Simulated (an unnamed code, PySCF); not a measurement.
Gas-phase reaction in SMILES: [Br][Pb][Br] → [Br][Pb][Br] as doublet, charge -1 (an electron is taken up)
Each molecule is optimised on its own at B3LYP-D3(BJ)/def2-TZVP (unnamed code). A spin state is the lowest found, not a proven ground state.
Geometry of the first species:
SMILES: [Br][Pb][Br]
```xyz
3

Pb    -0.0040    -0.0060     0.7755
Br     1.1391    -1.6707    -0.9155
Br    -1.1297     1.6847    -0.9014
```

Wanted: adiabatic electron affinity (electronic energy difference), positive where the reaction releases energy, in eV. Correlated levels leave the core frozen unless marked. Open shells are spin-unrestricted. No spin-orbit coupling. The frozen core is the preceding noble-gas configuration, with the filled d and f shells of earlier blocks. In def2 rows, elements after Kr have scalar-relativistic effective core potentials. Anions need diffuse functions: def2-D sets add few; the other sets have none. CBS marks a two-point X^-3 extrapolation of the correlation energy; Hartree-Fock from the larger set. [CCSD(T)-MP2]/basis is that difference in the basis named.

```
level                                                               program  adiabatic electron affinity (eV)
-----------------------------------------------------------  --------------  --------------------------------
HF/def2-QZVPP                                                       unnamed                              1.56
BLYP-D3(BJ)/def2-TZVPD                                      unnamed + dftd3                              1.61
revPBE/def2-TZVPD                                                   unnamed                              1.65
M06-L-D4/def2-TZVPD                                           PySCF + dftd4                              1.47
PBE0-D3(BJ)/def2-TZVP                                       unnamed + dftd3                              1.69
PBE0-D4/def2-TZVP                                           unnamed + dftd4                              1.70
HSE06-D3(BJ)/def2-TZVPD                                     unnamed + dftd3                              1.75
wB97X-V/def2-TZVPD                                                  unnamed                              1.76
RI-MP2/CBS(def2-TZVPPD,def2-QZVPPD)+[CCSD(T)-MP2]/def2-SVPD         unnamed                              1.76
```
